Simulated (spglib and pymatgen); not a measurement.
## CsCu$_{2}$I$_{3}$: a form to analyse

The cell below is in an arbitrary setting: basis, origin, orientation and order of atoms are not standard.

```yaml
crystal:
  lattice:
    - [-9.65987, -10.29160, -5.39849]
    - [1.25852, 8.55093, -0.82948]
    - [-1.35557, 5.80490, -8.64077]
  atoms:
    - { symbol: Cs, position: [0.37725, 0.17187, 0.01148] }
    - { symbol: Cs, position: [0.87725, 0.86083, 0.16700] }
    - { symbol: Cu, position: [0.62725, 0.01635, 0.95173] }
    - { symbol: Cu, position: [0.12725, 0.01635, 0.45173] }
    - { symbol: Cu, position: [0.62725, 0.01635, 0.22675] }
    - { symbol: Cu, position: [0.12725, 0.01635, 0.72675] }
    - { symbol: I, position: [0.87725, 0.28527, 0.67841] }
    - { symbol: I, position: [0.37725, 0.27535, 0.45974] }
    - { symbol: I, position: [0.87725, 0.75735, 0.71874] }
    - { symbol: I, position: [0.37725, 0.74743, 0.50007] }
    - { symbol: I, position: [0.37725, 0.74743, 0.94733] }
    - { symbol: I, position: [0.87725, 0.28527, 0.23115] }
```

Problem. What is the symmetry of this crystal? Give space group, standard cell and sites.

Solution. Orthorhombic, point group mmm, Pearson symbol oS24; the primitive cell holds 12 atoms. Sites, in one of the equivalent choices of origin:

Space group Cmcm (No. 63); a = 10.4975 Å, b = 13.8334 Å, c = 6.0836 Å, α = β = γ = 90.00°

```
atom  site  symmetry       x       y       z
----  ----  --------  ------  ------  ------
Cs      4c       m2m  0.0000  0.3278  0.2500
Cu      8e       2..  0.1375  0.0000  0.0000
I       4c       m2m  0.0000  0.1205  0.7500
I       8g       ..m  0.2764  0.1155  0.2500
```

Structure: Materials Project mp-23431, relaxed with DFT. By spglib and pymatgen, symprec 0.01 Å.
